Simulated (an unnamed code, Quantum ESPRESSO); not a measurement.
# Mode couplings of AlAg in the L11 ordering in a second program, part 2 of 5

Each step names its level of theory.

So far. Step 2 (Relaxing tightly for phonons): The largest force is now zero by symmetry and the largest stress component 0.0055 GPa. Step 3 (Second program, ground state): With these potentials, mesh and smearing the cell is at -0.53 GPa. The relaxed cell has a = 2.919, c = 13.184 Å (conventional setting).

The structure was built from a prototype and need not be the compound's stable phase.

## (4) Phonons and couplings with ph.x: Gaussian smearing of 0.2 eV

Level of this step: DFT PBEsol, scalar-relativistic, plane waves, GBRV ultrasoft pseudopotentials (Quantum ESPRESSO).

ph.x gives each mode's frequency and linewidth; λ of a mode follows from Gaussian double-delta sums over the k mesh, here at four widths.

Contents of ph.in:

```
phonons and couplings
&INPUTPH
  prefix          = 'x'
  outdir          = './tmp'
  tr2_ph          = 1.0d-15
  fildyn          = 'x.dyn'
  fildvscf        = 'dvscf'
  ldisp           = .true.
  nq1             = 2
  nq2             = 2
  nq3             = 2
  electron_phonon = 'simple'
  el_ph_ngauss    = 0
  el_ph_sigma     = 0.00734986
  el_ph_nsigma    = 4
  alpha_mix(1)    = 0.5
  amass(1)        = 107.8682
  amass(2)        = 26.9815
/
```

Command:

```
$ OMP_NUM_THREADS=1 mpirun -n 4 ph.x -nk 4 -in ph.in > ph.x.log
```

Output:

```text
[banner, memory and clock lines left out]
Program PHONON v.7.5

     ./tmp/x.save/

     IMPORTANT: XC functional enforced from input :
     Exchange-correlation= PBESOL
                           (   1   4  10   8   0   0   0)
     Any further DFT definition will be discarded
     Please, verify this is what you really want

     G-vector sticks info

     Reading collected, re-writing distributed wavefunctions in ./tmp/

     Dynamical matrices for ( 2, 2, 2)  uniform grid of q-points
     (   4 q-points):
       N         xq(1)         xq(2)         xq(3)
       1   0.000000000   0.000000000   0.000000000
       2   0.277043670   0.277043670  -0.863255862
       3   0.554087339  -0.586212193  -0.586212193
       4  -0.309168523  -0.309168523  -0.309168523

     Number and degeneracy of irreps per q-point
       N         xq(1)         xq(2)         xq(3)   N irreps
       1   0.000000000   0.000000000   0.000000000       4
        1   1   2   2
       2   0.277043670   0.277043670  -0.863255862       6
     No degeneracy
       3   0.554087339  -0.586212193  -0.586212193       6
     No degeneracy
       4  -0.309168523  -0.309168523  -0.309168523       4
        1   2   1   2

     Saving dvscf to file. Distribute only q points, not irreducible representations.

     Calculation of q =    0.0000000   0.0000000   0.0000000

     phonons and couplings

     bravais-lattice index     =            0
     lattice parameter (alat)  =       8.8944  a.u.
     unit-cell volume          =     218.7863 (a.u.)^3
     number of atoms/cell      =            2
     number of atomic types    =            2
     kinetic-energy cut-off    =      45.0000  Ry
     charge density cut-off    =     360.0000  Ry
     convergence threshold     =      1.0E-15
     beta                      =       0.5000
     number of iterations used =            4
     Exchange-correlation= PBESOL
                           (   1   4  10   8   0   0   0)

     celldm(1)=    8.89435  celldm(2)=    0.00000  celldm(3)=    0.00000
     celldm(4)=    0.00000  celldm(5)=    0.00000  celldm(6)=    0.00000

     crystal axes: (cart. coord. in units of alat)
               a(1) = (  0.8314  0.3929  0.3929 )
               a(2) = (  0.3929  0.8314  0.3929 )
               a(3) = (  0.3929  0.3929  0.8314 )

     reciprocal axes: (cart. coord. in units 2 pi/alat)
               b(1) = (  1.7265 -0.5541 -0.5541 )
               b(2) = ( -0.5541  1.7265 -0.5541 )
               b(3) = ( -0.5541 -0.5541  1.7265 )

     Atoms inside the unit cell:

     Cartesian axes

     site n.  atom      mass           positions (alat units)
        1  Ag    107.8682   tau(    1) = (    0.00000    0.00000    0.00000  )
        2  Al     26.9815   tau(    2) = (    0.80862    0.80862    0.80862  )

     Computing dynamical matrix for
                    q = (   0.0000000   0.0000000   0.0000000 )

     13 Sym.Ops. (with q -> -q+G )

     G cutoff =  721.3926  (  25197 G-vectors)     FFT grid: ( 54, 54, 54)
     G cutoff =  360.6963  (   8915 G-vectors)  smooth grid: ( 40, 40, 40)

     number of k points=    65  Gaussian smearing, width (Ry)=  0.0147

     PseudoPot. # 1 for Ag read from file:
     ./pseudo/Ag.upf
     Pseudo is Ultrasoft + core correction, Zval = 19.0
     Using radial grid of  887 points,  6 beta functions with:
                l(1) =   0
                l(2) =   0
                l(3) =   1
                l(4) =   1
                l(5) =   2
                l(6) =   2
     Q(r) pseudized with  6 coefficients,  rinner =    1.300   1.300   1.300
                                                       1.300   1.300

     PseudoPot. # 2 for Al read from file:
     ./pseudo/Al.upf
     Pseudo is Ultrasoft + core correction, Zval =  3.0
     Using radial grid of  893 points,  3 beta functions with:
                l(1) =   0
                l(2) =   1
                l(3) =   2
     Q(r) pseudized with  8 coefficients,  rinner =    0.900   0.900   0.900
                                                       0.900   0.900

     Mode symmetry, D_3d (-3m)  point group:

     Atomic displacements:
     There are    4 irreducible representations

     Representation     1      1 modes -  To be done

     Representation     2      1 modes -  To be done

     Representation     3      2 modes -  To be done

     Representation     4      2 modes -  To be done

     Alpha used in Ewald sum =   2.8000

     Representation #   1 mode #   1

     Self-consistent Calculation

     Pert. #  1: Fermi energy shift (Ry) =     0.0000E+00     0.0000E+00

      thresh= 1.000E-02 alpha_mix =  0.500 |ddv_scf|^2 =  1.499E-04

     Pert. #  1: Fermi energy shift (Ry) =     0.0000E+00     0.0000E+00

      thresh= 1.224E-03 alpha_mix =  0.500 |ddv_scf|^2 =  2.370E-05

     Pert. #  1: Fermi energy shift (Ry) =     0.0000E+00     0.0000E+00

      thresh= 4.868E-04 alpha_mix =  0.500 |ddv_scf|^2 =  1.489E-07

     Pert. #  1: Fermi energy shift (Ry) =     0.0000E+00     0.0000E+00

      thresh= 3.859E-05 alpha_mix =  0.500 |ddv_scf|^2 =  3.550E-10

     Pert. #  1: Fermi energy shift (Ry) =     0.0000E+00     0.0000E+00

      thresh= 1.884E-06 alpha_mix =  0.500 |ddv_scf|^2 =  3.411E-11

     Pert. #  1: Fermi energy shift (Ry) =     0.0000E+00     0.0000E+00

      thresh= 5.840E-07 alpha_mix =  0.500 |ddv_scf|^2 =  4.687E-13

     Pert. #  1: Fermi energy shift (Ry) =     0.0000E+00     0.0000E+00

      thresh= 6.846E-08 alpha_mix =  0.500 |ddv_scf|^2 =  3.032E-15

     Pert. #  1: Fermi energy shift (Ry) =     0.0000E+00     0.0000E+00

      thresh= 5.506E-09 alpha_mix =  0.500 |ddv_scf|^2 =  2.425E-16

     End of self-consistent calculation

     Convergence has been achieved

     Representation #   2 mode #   2

     Self-consistent Calculation

     Pert. #  1: Fermi energy shift (Ry) =     0.0000E+00     0.0000E+00

      thresh= 1.000E-02 alpha_mix =  0.500 |ddv_scf|^2 =  7.099E-07

     Pert. #  1: Fermi energy shift (Ry) =     0.0000E+00     0.0000E+00

      thresh= 8.426E-05 alpha_mix =  0.500 |ddv_scf|^2 =  1.080E-07

     Pert. #  1: Fermi energy shift (Ry) =     0.0000E+00     0.0000E+00

      thresh= 3.287E-05 alpha_mix =  0.500 |ddv_scf|^2 =  5.015E-09

     Pert. #  1: Fermi energy shift (Ry) =     0.0000E+00     0.0000E+00

      thresh= 7.082E-06 alpha_mix =  0.500 |ddv_scf|^2 =  6.836E-12

     Pert. #  1: Fermi energy shift (Ry) =     0.0000E+00     0.0000E+00

      thresh= 2.615E-07 alpha_mix =  0.500 |ddv_scf|^2 =  6.286E-13

     Pert. #  1: Fermi energy shift (Ry) =     0.0000E+00     0.0000E+00

      thresh= 7.928E-08 alpha_mix =  0.500 |ddv_scf|^2 =  1.208E-14

[...]
1.300   1.300

     PseudoPot. # 2 for Al read from file:
     ./pseudo/Al.upf
     Pseudo is Ultrasoft + core correction, Zval =  3.0
     Using radial grid of  893 points,  3 beta functions with:
[...]
Q(r) pseudized with  8 coefficients,  rinner =    0.900   0.900   0.900
                                                       0.900   0.900

     atomic species   valence    mass     pseudopotential
     Ag               19.00   107.86820     Ag( 1.00)
     Al                3.00    26.98150     Al( 1.00)

     12 Sym. Ops., with inversion, found

   Cartesian axes

     site n.     atom                  positions (alat units)
         1        Ag     tau(   1) = (   0.0000000   0.0000000   0.0000000  )
         2        Al     tau(   2) = (   0.8086205   0.8086205   0.8086205  )

     number of k points=   130  Gaussian smearing, width (Ry)=  0.0147

     Number of k-points >= 100: set verbosity='high' to print them.

     Dense  grid:    25197 G-vectors     FFT dimensions: (  54,  54,  54)

     Smooth grid:     8915 G-vectors     FFT dimensions: (  40,  40,  40)

     The potential is recalculated from file :
     ./tmp/_ph0/x.q_4/x.save/charge-density

     Starting wfcs are   17 atomic +    4 random wfcs

     Band Structure Calculation
     Davidson diagonalization with overlap

     ethr =  4.55E-11,  avg # of iterations = 14.8

     End of band structure calculation

     Number of k-points >= 100: set verbosity='high' to print the bands.

     the Fermi energy is    13.5680 ev

     Writing config to output data dir ./tmp/_ph0/x.q_4/x.save/ :
     XML data file

     phonons and couplings

     bravais-lattice index     =            0
     lattice parameter (alat)  =       8.8944  a.u.
     unit-cell volume          =     218.7863 (a.u.)^3
     number of atoms/cell      =            2
     number of atomic types    =            2
     kinetic-energy cut-off    =      45.0000  Ry
     charge density cut-off    =     360.0000  Ry
     convergence threshold     =      1.0E-15
     beta                      =       0.5000
     number of iterations used =            4
     Exchange-correlation= PBESOL
                           (   1   4  10   8   0   0   0)

     celldm(1)=    8.89435  celldm(2)=    0.00000  celldm(3)=    0.00000
     celldm(4)=    0.00000  celldm(5)=    0.00000  celldm(6)=    0.00000

     crystal axes: (cart. coord. in units of alat)
               a(1) = (  0.8314  0.3929  0.3929 )
               a(2) = (  0.3929  0.8314  0.3929 )
               a(3) = (  0.3929  0.3929  0.8314 )

     reciprocal axes: (cart. coord. in units 2 pi/alat)
               b(1) = (  1.7265 -0.5541 -0.5541 )
               b(2) = ( -0.5541  1.7265 -0.5541 )
               b(3) = ( -0.5541 -0.5541  1.7265 )

     Atoms inside the unit cell:

     Cartesian axes

     site n.  atom      mass           positions (alat units)
        1  Ag    107.8682   tau(    1) = (    0.00000    0.00000    0.00000  )
        2  Al     26.9815   tau(    2) = (    0.80862    0.80862    0.80862  )

     Computing dynamical matrix for
                    q = (  -0.3091685  -0.3091685  -0.3091685 )

     13 Sym.Ops. (with q -> -q+G )

     G cutoff =  721.3926  (  25197 G-vectors)     FFT grid: ( 54, 54, 54)
     G cutoff =  360.6963  (   8915 G-vectors)  smooth grid: ( 40, 40, 40)

     number of k points=   130  Gaussian smearing, width (Ry)=  0.0147

     PseudoPot. # 1 for Ag read from file:
     ./pseudo/Ag.upf
     Pseudo is Ultrasoft + core correction, Zval = 19.0
     Using radial grid of  887 points,  6 beta functions with:
[...]
l(2) =   0
                l(3) =   1
                l(4) =   1
                l(5) =   2
                l(6) =   2
     Q(r) pseudized with  6 coefficients,  rinner =    1.300   1.300   1.300
                                                       1.300   1.300

     PseudoPot. # 2 for Al read from file:
     ./pseudo/Al.upf
     Pseudo is Ultrasoft + core correction, Zval =  3.0
     Using radial grid of  893 points,  3 beta functions with:
                l(1) =   0
                l(2) =   1
                l(3) =   2
     Q(r) pseudized with  8 coefficients,  rinner =    0.900   0.900   0.900
                                                       0.900   0.900

     Mode symmetry, D_3d (-3m)  point group:

     Atomic displacements:
     There are    4 irreducible representations

     Representation     1      1 modes -  To be done

     Representation     2      2 modes -  To be done

     Representation     3      1 modes -  To be done

     Representation     4      2 modes -  To be done

     Alpha used in Ewald sum =   2.8000

     Representation #   1 mode #   1

     Self-consistent Calculation

[...]
End of self-consistent calculation

     Convergence has been achieved

     Representation #   2 modes #   2   3

     Self-consistent Calculation

[...]
End of self-consistent calculation

     Convergence has been achieved

     Representation #   3 mode #   4

     Self-consistent Calculation

[...]
thresh= 4.314E-09 alpha_mix =  0.500 |ddv_scf|^2 =  3.402E-17

     End of self-consistent calculation

     Convergence has been achieved

     Representation #   4 modes #   5   6

     Self-consistent Calculation

      thresh= 1.000E-02 alpha_mix =  0.500 |ddv_scf|^2 =  4.460E-06

      thresh= 2.112E-04 alpha_mix =  0.500 |ddv_scf|^2 =  1.923E-07

      thresh= 4.386E-05 alpha_mix =  0.500 |ddv_scf|^2 =  7.518E-10

      thresh= 2.742E-06 alpha_mix =  0.500 |ddv_scf|^2 =  4.835E-12

      thresh= 2.199E-07 alpha_mix =  0.500 |ddv_scf|^2 =  5.431E-13

      thresh= 7.370E-08 alpha_mix =  0.500 |ddv_scf|^2 =  5.435E-15

      thresh= 7.372E-09 alpha_mix =  0.500 |ddv_scf|^2 =  4.767E-17

     End of self-consistent calculation

     Convergence has been achieved

     Number of q in the star =    1
     List of q in the star:
          1  -0.309168523  -0.309168523  -0.309168523

     Diagonalizing the dynamical matrix

     q = (   -0.309168523  -0.309168523  -0.309168523 )

 **************************************************************************
     freq (    1) =       1.882349 [THz] =      62.788390 [cm-1]
     freq (    2) =       1.882349 [THz] =      62.788390 [cm-1]
     freq (    3) =       3.477788 [THz] =     116.006506 [cm-1]
     freq (    4) =       3.626975 [THz] =     120.982853 [cm-1]
     freq (    5) =       3.626975 [THz] =     120.982853 [cm-1]
     freq (    6) =       8.747200 [THz] =     291.775187 [cm-1]
 **************************************************************************

     Mode symmetry, D_3d (-3m)  point group:

     freq (   1-   2) =         62.8  [cm-1]   --> E_u  L_3'
     freq (   3-   3) =        116.0  [cm-1]   --> A_2u L_2'
     freq (   4-   5) =        121.0  [cm-1]   --> E_g  L_3
     freq (   6-   6) =        291.8  [cm-1]   --> A_1g L_1

     Gaussian Broadening:   0.007 Ry, ngauss=   0
     DOS =  5.302811 states/spin/Ry/Unit Cell at Ef= 13.539188 eV
     double delta at Ef = 60.044929
[...]
Gaussian Broadening:   0.015 Ry, ngauss=   0
     DOS =  3.965178 states/spin/Ry/Unit Cell at Ef= 13.567968 eV
     double delta at Ef = 35.648116
[...]
Gaussian Broadening:   0.022 Ry, ngauss=   0
     DOS =  3.564592 states/spin/Ry/Unit Cell at Ef= 13.581730 eV
     double delta at Ef = 25.026397
[...]
lambda(    5)=  0.0032   gamma=    0.14 GHz
     lambda(    6)=  0.0030   gamma=    0.78 GHz

     Gaussian Broadening:   0.029 Ry, ngauss=   0
     DOS =  3.435409 states/spin/Ry/Unit Cell at Ef= 13.589340 eV
     double delta at Ef = 21.534778
     lambda(    1)=  0.0435   gamma=    0.51 GHz
     lambda(    2)=  0.0435   gamma=    0.51 GHz
     lambda(    3)=  0.0167   gamma=    0.66 GHz
     lambda(    4)=  0.0044   gamma=    0.19 GHz
     lambda(    5)=  0.0044   gamma=    0.19 GHz
     lambda(    6)=  0.0047   gamma=    1.19 GHz
```

This step gave:

| Item | Value |
| --- | --- |
| highest frequency, solved or plainly interpolated | 291.8 cm⁻¹ |
| omega log against width | 26.48, 23.67, 22.98, 22.58 meV, at widths 0.1 to 0.4 eV |

As ph.x prints them, no sum rule imposed; at the zone centre the sum is no linewidth. Double-delta sums:

```
  q1    q2    q3  star  mode  omega (meV)  lambda_q, sigma 0.1 eV  lambda_q, sigma 0.2 eV  lambda_q, sigma 0.3 eV  lambda_q, sigma 0.4 eV  half width at sigma 0.2 (meV)
   0     0     0     1     1        -1.22                       0                       0                       0                       0                              0
   0     0     0     1     2        -1.22                       0                       0                       0                       0                              0
   0     0     0     1     3      -0.5591                       0                       0                       0                       0                              0
   0     0     0     1     4        16.38                       0                       0                  0.0015                  0.0046                              0
   0     0     0     1     5        16.38                       0                       0                  0.0015                  0.0046                              0
   0     0     0     1     6        32.19                       0                       0                  0.0017                  0.0049                        4.14e-5
   0     0  -0.5     3     1        11.14                  0.1331                  0.1383                  0.1171                  0.0907                        0.01572
   0     0  -0.5     3     2        12.43                  0.0988                  0.0656                  0.0525                  0.0424                       0.009264
   0     0  -0.5     3     3        19.85                  0.0096                  0.0042                  0.0027                  0.0026                       0.001489
   0     0  -0.5     3     4        21.27                  0.0226                  0.0194                  0.0169                  0.0172                       0.008023
   0     0  -0.5     3     5        28.89                   0.068                  0.0688                  0.0628                  0.0536                        0.05256
   0     0  -0.5     3     6         32.4                  0.3567                  0.1969                  0.1993                  0.1996                         0.1892
   0  -0.5  -0.5     3     1        10.32                  0.0013                 5.00e-4                 3.00e-4                  0.0022                        4.14e-5
   0  -0.5  -0.5     3     2         11.6                  0.0132                  0.0058                  0.0037                   0.003                        7.03e-4
   0  -0.5  -0.5     3     3        17.48                       0                       0                       0                 2.00e-4                              0
   0  -0.5  -0.5     3     4         21.7                  0.0857                   0.056                  0.0393                  0.0305                        0.02415
   0  -0.5  -0.5     3     5        30.49                  0.1904                  0.0725                  0.0398                  0.0269                         0.0617
   0  -0.5  -0.5     3     6        33.19                  0.6916                  0.2635                  0.1444                  0.0943                         0.2657
-0.5  -0.5  -0.5     1     1        7.785                  0.0301                  0.0246                  0.0273                  0.0435                       0.001365
-0.5  -0.5  -0.5     1     2        7.785                  0.0301                  0.0246                  0.0273                  0.0435                       0.001365
-0.5  -0.5  -0.5     1     3        14.38                  0.0362                  0.0285                    0.02                  0.0167                       0.005376
-0.5  -0.5  -0.5     1     4           15                  0.0052                  0.0041                  0.0032                  0.0044                        8.69e-4
-0.5  -0.5  -0.5     1     5           15                  0.0052                  0.0041                  0.0032                  0.0044                        8.69e-4
-0.5  -0.5  -0.5     1     6        36.18                  0.0018                  0.0016                   0.003                  0.0047                       0.001944
```

Mean over the q mesh without its centre; few wavevectors enter, so none of the widths can be taken as converged. The coupling constant λ, lambda by Gaussian width:

```csv
Gaussian width (eV),"coupling constant λ, lambda"
0.100,0.732
0.200,0.395
0.300,0.303
0.400,0.258
```

λ runs from 0.732 at 0.1 eV to 0.258 at 0.4 eV.

(Continued in part 3 of 5.)

[Logs are printed without paths, hosts, clocks, repeated set-up lines and the standing remarks that a program may print on its own settings, such as how far it seeks lower states.]

[Hosts, paths, dates, database ids (printed as entryN), source tags and the programs' standing remarks are cut or masked in the printed files.]
